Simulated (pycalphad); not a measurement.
All values are pycalphad results on the COST 507 light-alloy database (1999) (1 atm), not direct measurements. These are 1990s assessments: newer ones move some temperatures and phases. Amounts are mole fractions of atoms.

Give the equilibrium state of Al-9.064Zn-6.433Sn (wt.%) at 460 K.


```
T = 460.00 K, P = 101325 Pa, N = 1 mol of atoms
G = -14546 J/mol, H = 4693 J/mol, S = 41.82 J/(mol K)  (SER reference)
chemical potentials (J/mol): Al -14102, Zn -20634, Sn -24631
phase             fraction      x(Al)      x(Zn)      x(Sn)
FCC_A1              0.9835     0.9577     0.0423   1.53e-05
BCT_A5              0.0165     0.0058     0.0050     0.9891
```

Give the equilibrium state of Al-9.064Zn-6.433Sn (wt.%) at 820 K.


```
T = 820.00 K, P = 101325 Pa, N = 1 mol of atoms
G = -32917 J/mol, H = 15696 J/mol, S = 59.28 J/(mol K)  (SER reference)
chemical potentials (J/mol): Al -31518, Zn -54286, Sn -59092
phase             fraction      x(Al)      x(Zn)      x(Sn)
FCC_A1              0.9457     0.9633     0.0355     0.0012
LIQUID              0.0543     0.5712     0.1500     0.2788
```

FCC_A1 is fcc; BCT_A5 is bct (Sn).
